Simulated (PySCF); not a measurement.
disilanyl anion (H5Si2), SMILES [SiH2-][SiH3], charge -1.

Geometry optimised at PBE0-D3(BJ)/def2-SVPD.

Calculation: PBE/def2-TZVPD in PySCF.

Symmetry labels are those of the subgroup Cs that the program uses (full group Cs).

Computed valence orbital energies around the gap with their symmetry:
| orbital | symmetry | energy (eV) |
|---|---|---|
| HOMO−7 | A' | -87.85 |
| HOMO−6 | A' | -8.41 |
| HOMO−5 | A' | -6.43 |
| HOMO−4 | A" | -3.53 |
| HOMO−3 | A' | -3.42 |
| HOMO−2 | A" | -2.32 |
| HOMO−1 | A' | -1.53 |
| HOMO | A' | 0.25 |
| LUMO | A' | 3.40 |
| LUMO+1 | A' | 3.69 |
| LUMO+2 | A" | 4.44 |
| LUMO+3 | A' | 4.49 |
